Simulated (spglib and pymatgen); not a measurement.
## Cs$_{2}$Se in Pnma

Space group Pnma (No. 62); a = 8.9644 Å, b = 5.5435 Å, c = 10.8902 Å, α = β = γ = 90.00°

```tsv
atom	site	symmetry	x	y	z
Cs	4c	.m.	0.0260	0.2500	0.8283
Cs	4c	.m.	0.1451	0.2500	0.4264
Se	4c	.m.	0.2452	0.2500	0.1123
```

**Question.** Describe the stacking of atomic layers parallel to (001) and the surface mesh of an ideal cut.

**Answer.** Surface mesh 5.543 Å × 8.964 Å, angle 90.0°, area 49.69 Å². The stacking repeats (up to a lateral shift) every 10.890 Å. Layers (atoms within 0.1 Å grouped), per mesh:

| layer | height (Å) | atoms | formal charge | gap to next (Å) |
|---|---|---|---|---|
| 1 | 0.00 | Cs | +1 | 0.65 |
| 2 | 0.65 | Se | -2 | 0.42 |
| 3 | 1.07 | Cs | +1 | 1.60 |
| 4 | 2.67 | Cs | +1 | 0.42 |
| 5 | 3.09 | Se | -2 | 0.65 |
| 6 | 3.74 | Cs | +1 | 1.70 |
| 7 | 5.45 | Cs | +1 | 0.65 |
| 8 | 6.09 | Se | -2 | 0.42 |
| 9 | 6.51 | Cs | +1 | 1.60 |
| 10 | 8.12 | Cs | +1 | 0.42 |
| 11 | 8.54 | Se | -2 | 0.65 |
| 12 | 9.19 | Cs | +1 | 1.70 |

With formal charges Cs +1, Se -2: the layers are charged, but a repeat unit that starts at layer 1 has no dipole, Tasker type II (non-polar for that cut).

Structure: Materials Project mp-1011696, relaxed with DFT. Worked out with spglib and pymatgen to 0.01 Å.
